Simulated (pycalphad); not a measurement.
CALPHAD calculation (pycalphad, COST 507 light-alloy database (1999)), 1 atm. The data set is of 1999 and partly superseded. Diffusion is slow at the low end, where real alloys seldom reach equilibrium.

Question: How does the equilibrium phase assembly of Ti-25.27Al (wt.%) change on cooling from 1827 °C to 227 °C?

Answer: 
```csv
T (°C),phases above,phases below
1656.9,LIQUID,BCC_A2 + LIQUID
1619.1,BCC_A2 + LIQUID,BCC_A2
1385.2,BCC_A2,BCC_A2 + HCP_A3
1359.4,BCC_A2 + HCP_A3,HCP_A3
1159.7,HCP_A3,ALM_D019 + HCP_A3
1150.8,ALM_D019 + HCP_A3,ALM_D019
876.6,ALM_D019,ALM_D019 + ALTI
```
Changes were sought between steps of 50 K, so a narrower field can be missed.

Database names, with the compositions (at.%) that they take in these runs: ALM_D019: Ti 62-68 Al 32-38; ALTI: Ti 50 Al 49. BCC_A2 is bcc; HCP_A3 is hcp.
